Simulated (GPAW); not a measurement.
GPAW 25.7.0, DFT, PBE, plane waves, PAW datasets of gpaw-data 1.0.1: C, atoms displaced (from the phase in space group 194, mp-997182), 4 atoms. Basis and mesh were picked for this test and aren't claimed converged.

```yaml
cell: 2.46, 2.46, 12.05 Å; 90, 90, 120°
distance_to_the_nearest_atom: 1.37 to 1.38 Å
task: scf
mode.name: pw
mode.ecut: 500 eV
xc: PBE
k mesh: 8×8×2
kpts.gamma: true
occupations.name: fermi-dirac
occupations.width: 0.02 eV
convergence.density (electrons an electron): 1e-05
maxiter: 150
parallel.kpt: 2
parallel.band: 1
parallel.domain: 1
parallel.sl_auto: false
parallel.augment_grids: true
eigensolver.name: dav (default)
eigensolver.niter: 2 (default)
mixer.method: separate (default)
convergence.eigenstates (eV² an electron): 4e-08 (default)
convergence.energy (eV an electron): 0.0005 (default)
k-points after symmetry: 68
bands: 14
electrons: 16
plane_waves: 1633
coarse_grid: 14*14*63
symmetry_operations: 1
```

One run each.

All on 2 ranks. Base settings, kept where nothing else is said: mixer.backend = pulay (default), mixer.beta = 0.05 (default), mixer.nmaxold = 5 (default), mixer.weight = 50 (default). The settings tried:
- mixer.nmaxold = 16, mixer.weight = 100
- mixer.beta = 0.3, mixer.nmaxold = 3, mixer.weight = 1
- mixer.beta = 0.4, mixer.nmaxold = 8, mixer.weight = 1
- mixer.beta = 0.02, mixer.weight = 100
- the base settings
- mixer.backend = broyden
- mixer.beta = 0.1, mixer.nmaxold = 1
- mixer.beta = 0.2
- mixer.backend = broyden, mixer.beta = 0.2
- mixer.beta = 0.6, mixer.nmaxold = 8, mixer.weight = 1
- mixer.backend = fft, mixer.beta = 0.2
- mixer.beta = 0.1, mixer.nmaxold = 3, mixer.weight = 1
- mixer.beta = 0.1
- mixer.backend = fft

Task: Which settings need the fewest SCF iterations, which the most, and do any fail to converge?

Result: Fewest SCF iterations, with those close behind: mixer.beta = 0.6, mixer.nmaxold = 8, mixer.weight = 1 (11); mixer.beta = 0.4, mixer.nmaxold = 8, mixer.weight = 1 (11); mixer.beta = 0.3, mixer.nmaxold = 3, mixer.weight = 1 (13); mixer.backend = broyden, mixer.beta = 0.2 (14). Most among those that reach the base run's result: mixer.beta = 0.1, mixer.nmaxold = 1 (91). All converged.

```
setting                                                SCF iterations        end
-----------------------------------------------------  --------------  ---------
mixer.beta = 0.6, mixer.nmaxold = 8, mixer.weight = 1              11  converged
mixer.beta = 0.4, mixer.nmaxold = 8, mixer.weight = 1              11  converged
mixer.beta = 0.3, mixer.nmaxold = 3, mixer.weight = 1              13  converged
mixer.backend = broyden, mixer.beta = 0.2                          14  converged
mixer.backend = fft, mixer.beta = 0.2                              15  converged
mixer.beta = 0.2                                                   15  converged
mixer.beta = 0.1                                                   18  converged
mixer.beta = 0.1, mixer.nmaxold = 3, mixer.weight = 1              19  converged
the base settings                                                  21  converged
mixer.backend = broyden                                            22  converged
mixer.nmaxold = 16, mixer.weight = 100                             22  converged
mixer.beta = 0.02, mixer.weight = 100                              28  converged
mixer.backend = fft                                                28  converged
mixer.beta = 0.1, mixer.nmaxold = 1                                91  converged
```
